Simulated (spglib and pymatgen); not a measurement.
Simulated powder pattern, Co Kα, λ = 1.79026 Å (kinematic, ideal powder, no thermal factors, no anomalous dispersion; the 14 strongest lines at most, above 1 %, up to 2θ = 90°):

```json
[
 {"2θ (°)": "37.05", "I/Imax (%)": "55"},
 {"2θ (°)": "37.75", "I/Imax (%)": "41"},
 {"2θ (°)": "40.11", "I/Imax (%)": "27"},
 {"2θ (°)": "41.12", "I/Imax (%)": "76"},
 {"2θ (°)": "42.89", "I/Imax (%)": "100"},
 {"2θ (°)": "45.42", "I/Imax (%)": "47"},
 {"2θ (°)": "46.98", "I/Imax (%)": "62"},
 {"2θ (°)": "48.24", "I/Imax (%)": "14"},
 {"2θ (°)": "48.71", "I/Imax (%)": "17"},
 {"2θ (°)": "50.47", "I/Imax (%)": "31"},
 {"2θ (°)": "50.93", "I/Imax (%)": "41"},
 {"2θ (°)": "60.87", "I/Imax (%)": "15"},
 {"2θ (°)": "63.70", "I/Imax (%)": "15"},
 {"2θ (°)": "76.15", "I/Imax (%)": "20"}
]
```

Which structure gives this pattern?
(A) DyGePd2, Pnma (No. 62), a = 7.3587 Å, b = 7.0681 Å, c = 5.5834 Å, α = β = γ = 90.00°
(B) Dy(GePd)2, I4/mmm (No. 139), a = b = 4.2248 Å, c = 10.1508 Å, α = β = γ = 90.00°
(C) Dy(SiPd)2, I4/mmm (No. 139), a = b = 4.1291 Å, c = 9.9261 Å, α = β = γ = 90.00°
(D) Gd(GePd)2, I4/mmm (No. 139), a = b = 4.2542 Å, c = 10.1597 Å, α = β = γ = 90.00°

A, DyGePd2, Pnma (No. 62), a = 7.3587 Å, b = 7.0681 Å, c = 5.5834 Å, α = β = γ = 90.00°

Other candidates: Dy(SiPd)2, DFT-relaxed, Materials Project mp-3301; Gd(GePd)2, DFT-relaxed, Materials Project mp-22181; Dy(GePd)2, DFT-relaxed, Materials Project mp-22180.

Structure: Materials Project mp-1106158, relaxed with DFT. Analysis: spglib and pymatgen, 0.01 Å.
